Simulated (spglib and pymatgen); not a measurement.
```yaml
crystal:
  lattice:
    - [5.89708, 0.00000, 0.00000]
    - [0.00000, 11.41431, 0.00000]
    - [0.00000, 0.00000, 3.34596]
  atoms:
    - { symbol: Tm, position: [0.87221, 0.65013, 0.00000] }
    - { symbol: Tm, position: [0.12779, 0.34987, 0.00000] }
    - { symbol: Tm, position: [0.37221, 0.84987, 0.00000] }
    - { symbol: Tm, position: [0.62779, 0.15013, 0.00000] }
    - { symbol: Mn, position: [0.86773, 0.91342, 0.00000] }
    - { symbol: Mn, position: [0.13227, 0.08658, 0.00000] }
    - { symbol: Mn, position: [0.36773, 0.58658, 0.00000] }
    - { symbol: Mn, position: [0.63227, 0.41342, 0.00000] }
    - { symbol: B, position: [0.61329, 0.54696, 0.50000] }
    - { symbol: B, position: [0.38671, 0.45304, 0.50000] }
    - { symbol: B, position: [0.11329, 0.95304, 0.50000] }
    - { symbol: B, position: [0.88671, 0.04696, 0.50000] }
    - { symbol: B, position: [0.63676, 0.96800, 0.50000] }
    - { symbol: B, position: [0.36324, 0.03200, 0.50000] }
    - { symbol: B, position: [0.13676, 0.53200, 0.50000] }
    - { symbol: B, position: [0.86324, 0.46800, 0.50000] }
    - { symbol: B, position: [0.52342, 0.69171, 0.50000] }
    - { symbol: B, position: [0.47658, 0.30829, 0.50000] }
    - { symbol: B, position: [0.02342, 0.80829, 0.50000] }
    - { symbol: B, position: [0.97658, 0.19171, 0.50000] }
    - { symbol: B, position: [0.71497, 0.81464, 0.50000] }
    - { symbol: B, position: [0.28503, 0.18536, 0.50000] }
    - { symbol: B, position: [0.21497, 0.68536, 0.50000] }
    - { symbol: B, position: [0.78503, 0.31464, 0.50000] }
```

**Question.** Convert this structure to an XYZ file.

**Answer.** 
```xyz
24
Lattice="5.8971 0.0000 0.0000 0.0000 11.4143 0.0000 0.0000 0.0000 3.3460" Properties=species:S:1:pos:R:3 pbc="T T T"
Tm     5.1435     7.4208     0.0000
Tm     0.7536     3.9935     0.0000
Tm     2.1950     9.7007     0.0000
Tm     3.7021     1.7136     0.0000
Mn     5.1171    10.4261     0.0000
Mn     0.7800     0.9883     0.0000
Mn     2.1685     6.6954     0.0000
Mn     3.7285     4.7189     0.0000
B      3.6166     6.2432     1.6730
B      2.2805     5.1711     1.6730
B      0.6681    10.8783     1.6730
B      5.2290     0.5360     1.6730
B      3.7550    11.0491     1.6730
B      2.1421     0.3653     1.6730
B      0.8065     6.0724     1.6730
B      5.0906     5.3419     1.6730
B      3.0866     7.8954     1.6730
B      2.8104     3.5189     1.6730
B      0.1381     9.2261     1.6730
B      5.7590     2.1882     1.6730
B      4.2162     9.2986     1.6730
B      1.6808     2.1158     1.6730
B      1.2677     7.8229     1.6730
B      4.6294     3.5914     1.6730
```

Coordinates from mp-1207706 of the Materials Project (computed, not measured). By spglib and pymatgen, symprec 0.01 Å.
